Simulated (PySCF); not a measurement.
Gas-phase reaction: Cl2 + 4 SnF3 = SnCl2 + 3 SnF4

Method: PySCF energies plus ideal-gas RRHO corrections (1 bar). † marks an energy on the PBE0/def2-TZVP geometry and frequencies. MP2 and CCSD(T) freeze the core. Open shells (unrestricted): SnF3 (multiplicity 2); the rest are closed-shell singlets. Sn: scalar-relativistic def2 core potential, no spin-orbit coupling. SnF3: computed as isolated molecules; such fragments, hydroxides, amides, oligomers or adducts are transient or little studied in the gas. MP2 isn't extrapolated to the basis-set limit; its ΔH°(298 K) is -658.8 kJ in def2-SVP and -672.1 kJ in def2-TZVPP. CCSD(T) isn't extrapolated to the basis-set limit; its ΔH°(298 K) is -643.6 kJ in def2-SVP and -646.4 kJ in def2-TZVPP. The harmonic model lacks anharmonicity and excited electronic states, which grow with temperature; levels with a mode under 35 cm⁻¹ are left out. Soft modes under 120 cm⁻¹ make the harmonic entropy rough for SnCl2.

ΔH° and ΔS° at 298 K: CCSD(T)/def2-SVP† -644 kJ, -207 J/K; M06-2X/def2-TZVP† -585 kJ, -207 J/K; MP2/def2-TZVPP† -672 kJ, -207 J/K.

### Question
With the heat capacities included, give log10 K (1 bar) at 500, 600, 800, 1600, 1800 K from CCSD(T)/def2-SVP†, M06-2X/def2-TZVP†, MP2/def2-TZVPP†.

### Answer
| T (K) | CCSD(T)/def2-SVP† | M06-2X/def2-TZVP† | MP2/def2-TZVPP† |
|---|---|---|---|
| 500 | 56.4 | 50.3 | 59.4 |
| 600 | 45.3 | 40.2 | 47.7 |
| 800 | 31.3 | 27.5 | 33.2 |
| 1600 | 10.6 | 8.7 | 11.5 |
| 1800 | 8.3 | 6.6 | 9.1 |
